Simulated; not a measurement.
Input for the program: R-B3LYP-D3(BJ)/def2-TZVP on C3H9N (SMILES CCCN).

Input for the program:
```yaml
crystal:
  periodic: [false, false, false]
  atoms:
    - {symbol: C, position_ang: [1.29207906, 0.78402103, 0.09605417]}
    - {symbol: C, position_ang: [0.69025434, -0.48893574, -0.48876336]}
    - {symbol: C, position_ang: [-0.74756086, -0.73407723, -0.02944687]}
    - {symbol: N, position_ang: [-1.66125153, 0.19316608, -0.67930105]}
    - {symbol: H, position_ang: [2.32868193, 0.88798582, -0.21570969]}
    - {symbol: H, position_ang: [0.74953512, 1.66317832, -0.24340623]}
    - {symbol: H, position_ang: [1.26314795, 0.75633842, 1.18398969]}
    - {symbol: H, position_ang: [0.69549201, -0.43038521, -1.57772275]}
    - {symbol: H, position_ang: [1.29971343, -1.34366986, -0.18853425]}
    - {symbol: H, position_ang: [-0.78700182, -0.68297381, 1.07320391]}
    - {symbol: H, position_ang: [-1.04978190, -1.74270775, -0.32674131]}
    - {symbol: H, position_ang: [-1.45550270, 1.14474880, -0.39494242]}
    - {symbol: H, position_ang: [-2.61780502, -0.00668887, -0.40884289]}
basis:
  gaussian:
    orbitals: def2-TZVP
hamiltonian:
  xc: b3lyp
  dispersion: d3bj
relax: {f_tol: 0.003, max_steps: 120}
scf: {lower_state_search: off}
```

Program output:

```
WARN dft: RAYON_NUM_THREADS=2 ignored (pool sized by the plan → 2); use --threads N
Functional definition: B3LYP
these checks for a lower state are left out or cut short: stability, starts, cluster_reference, orbital_swaps, neighbouring_geometries, increment
integrals: 0.08 GiB planned
1091 factors; their error is unknown
mean field: 0.79 GiB planned
mean field evaluation 1: about -4736.5411 eV, gradient 7.8e1 eV
mean field evaluation 2: about -4722.2435 eV, gradient 1.1e2 eV
mean field evaluation 4: about -4749.9685 eV, gradient 5.1e0 eV
mean field evaluation 8: about -4750.0293 eV, gradient 8.1e-2 eV
mean field evaluation 16: about -4749.9993 eV, gradient 8.5e-3 eV
mean field -4749.99927825 eV, -174.5592538106 hartree, gradient 7.8e-6 eV, S^2 0.000000; 0 other end points of the search recorded, 0 dependent functions left out
the calculation of the forces begins
reference -4749.99954560 eV, -174.5592636353 hartree; 17, 17 occupied and 161, 161 virtual orbitals, 1091 factors
relax step   1: F+E_penalty+E_count = -4750.37371821 eV  Δ(F+E_penalty+E_count) = +0.000e0 eV  max|allowed force component| = 2.293e-1 eV/Å  Δτ_max = 0.0000 Å  (17 SCF iters, accepted)
these checks for a lower state are left out or cut short: stability, starts, cluster_reference, orbital_swaps, neighbouring_geometries, increment
integrals: 0.08 GiB planned
1091 factors; their error is unknown
mean field: 0.79 GiB planned
mean field -4750.01440071 eV, -174.5598095506 hartree, gradient 2.6e-6 eV, S^2 0.000000; 0 other end points of the search recorded, 0 dependent functions left out
the calculation of the forces begins
reference -4750.01466877 eV, -174.5598194017 hartree; 17, 17 occupied and 161, 161 virtual orbitals, 1091 factors
relax step   2: F+E_penalty+E_count = -4750.38722130 eV  Δ(F+E_penalty+E_count) = -1.350e-2 eV  max|allowed force component| = 1.209e-1 eV/Å  Δτ_max = 0.0480 Å  (19 SCF iters, accepted)
these checks for a lower state are left out or cut short: stability, starts, cluster_reference, orbital_swaps, neighbouring_geometries, increment
integrals: 0.08 GiB planned
1091 factors; their error is unknown
mean field: 0.79 GiB planned
mean field evaluation 32: about -4750.0184 eV, gradient 3.8e-4 eV
mean field -4750.01836404 eV, -174.5599552004 hartree, gradient 2.6e-6 eV, S^2 0.000000; 0 other end points of the search recorded, 0 dependent functions left out
the calculation of the forces begins
reference -4750.01863220 eV, -174.5599650552 hartree; 17, 17 occupied and 161, 161 virtual orbitals, 1091 factors
relax step   3: F+E_penalty+E_count = -4750.39131564 eV  Δ(F+E_penalty+E_count) = -4.094e-3 eV  max|allowed force component| = 5.274e-2 eV/Å  Δτ_max = 0.0614 Å  (19 SCF iters, accepted)
these checks for a lower state are left out or cut short: stability, starts, cluster_reference, orbital_swaps, neighbouring_geometries, increment
integrals: 0.08 GiB planned
1091 factors; their error is unknown
mean field: 0.79 GiB planned
mean field -4750.01810983 eV, -174.5599458584 hartree, gradient 2.5e-6 eV, S^2 0.000000; 0 other end points of the search recorded, 0 dependent functions left out
the calculation of the forces begins
reference -4750.01837754 eV, -174.5599556966 hartree; 17, 17 occupied and 161, 161 virtual orbitals, 1091 factors
relax step   4: F+E_penalty+E_count = -4750.39138377 eV  Δ(F+E_penalty+E_count) = -6.813e-5 eV  max|allowed force component| = 2.239e-1 eV/Å  Δτ_max = 0.0829 Å  (19 SCF iters, accepted)
these checks for a lower state are left out or cut short: stability, starts, cluster_reference, orbital_swaps, neighbouring_geometries, increment
integrals: 0.08 GiB planned
1091 factors; their error is unknown
mean field: 0.79 GiB planned
mean field -4750.02002900 eV, -174.5600163864 hartree, gradient 2.6e-6 eV, S^2 0.000000; 0 other end points of the search recorded, 0 dependent functions left out
the calculation of the forces begins
reference -4750.02029654 eV, -174.5600262185 hartree; 17, 17 occupied and 161, 161 virtual orbitals, 1091 factors
relax step   5: F+E_penalty+E_count = -4750.39334566 eV  Δ(F+E_penalty+E_count) = -1.962e-3 eV  max|allowed force component| = 3.389e-2 eV/Å  Δτ_max = 0.0559 Å  (19 SCF iters, accepted)
these checks for a lower state are left out or cut short: stability, starts, cluster_reference, orbital_swaps, neighbouring_geometries, increment
integrals: 0.08 GiB planned
1091 factors; their error is unknown
mean field: 0.79 GiB planned
mean field -4750.02036921 eV, -174.5600288890 hartree, gradient 2.5e-6 eV, S^2 0.000000; 0 other end points of the search recorded, 0 dependent functions left out
the calculation of the forces begins
reference -4750.02063682 eV, -174.5600387236 hartree; 17, 17 occupied and 161, 161 virtual orbitals, 1091 factors
relax step   6: F+E_penalty+E_count = -4750.39375044 eV  Δ(F+E_penalty+E_count) = -4.048e-4 eV  max|allowed force component| = 9.580e-3 eV/Å  Δτ_max = 0.0256 Å  (20 SCF iters, accepted)
these checks for a lower state are left out or cut short: stability, starts, cluster_reference, orbital_swaps, neighbouring_geometries, increment
integrals: 0.08 GiB planned
1091 factors; their error is unknown
mean field: 0.79 GiB planned
mean field -4750.02029910 eV, -174.5600263124 hartree, gradient 2.6e-6 eV, S^2 0.000000; 0 other end points of the search recorded, 0 dependent functions left out
the calculation of the forces begins
reference -4750.02056669 eV, -174.5600361464 hartree; 17, 17 occupied and 161, 161 virtual orbitals, 1091 factors
relax step   7: F+E_penalty+E_count = -4750.39379567 eV  Δ(F+E_penalty+E_count) = -4.523e-5 eV  max|allowed force component| = 5.012e-3 eV/Å  Δτ_max = 0.0064 Å  (20 SCF iters, accepted)
these checks for a lower state are left out or cut short: stability, starts, cluster_reference, orbital_swaps, neighbouring_geometries, increment
integrals: 0.08 GiB planned
1091 factors; their error is unknown
mean field: 0.79 GiB planned
mean field evaluation 64: about -4750.0449 eV, gradient 6.3e-1 eV
mean field -4750.02024769 eV, -174.5600244234 hartree, gradient 2.6e-6 eV, S^2 0.000000; 0 other end points of the search recorded, 0 dependent functions left out
the calculation of the forces begins
reference -4750.02051526 eV, -174.5600342564 hartree; 17, 17 occupied and 161, 161 virtual orbitals, 1091 factors
relax step   8: F+E_penalty+E_count = -4750.39380669 eV  Δ(F+E_penalty+E_count) = -1.102e-5 eV  max|allowed force component| = 1.650e-3 eV/Å  Δτ_max = 0.0050 Å  (20 SCF iters, accepted)
Total energy: -4750.39407426 eV, -174.5737622964 hartree
Atom 0 at     1.279220     0.799483     0.054966 Å, force     0.000553     0.001650     0.000278 eV/Å
Atom 1 at     0.702049    -0.513772    -0.468462 Å, force    -0.000296     0.000609    -0.000466 eV/Å
Atom 2 at    -0.746428    -0.750221    -0.053253 Å, force     0.000062    -0.000703     0.000373 eV/Å
Atom 3 at    -1.638416     0.265034    -0.619673 Å, force     0.000126     0.000605    -0.000490 eV/Å
Atom 4 at     2.332734     0.901140    -0.210816 Å, force    -0.000267    -0.000462     0.000831 eV/Å
Atom 5 at     0.756758     1.661205    -0.365367 Å, force    -0.000098    -0.000820     0.000404 eV/Å
Atom 6 at     1.204859     0.856216     1.144650 Å, force     0.000444     0.000014    -0.001147 eV/Å
Atom 7 at     0.758721    -0.531856    -1.560045 Å, force    -0.000238    -0.000529     0.000570 eV/Å
Atom 8 at     1.306010    -1.348594    -0.100459 Å, force    -0.000439     0.000249    -0.000058 eV/Å
Atom 9 at    -0.796241    -0.807731     1.045848 Å, force     0.000309    -0.000295    -0.000358 eV/Å
Atom 10 at    -1.071219    -1.721231    -0.434303 Å, force    -0.000321     0.000980    -0.000022 eV/Å
Atom 11 at    -1.480703     1.165767    -0.183738 Å, force    -0.000034    -0.001195    -0.000334 eV/Å
Atom 12 at    -2.607344     0.024561    -0.449511 Å, force     0.000198    -0.000105     0.000419 eV/Å
Dipole moment:    -0.060796    -0.017678     0.241816 e Å
Checks for a lower state left out: stability, starts, cluster_reference, orbital_swaps, neighbouring_geometries, increment
```

The run converged.

Cost: very roughly 40 core-seconds.
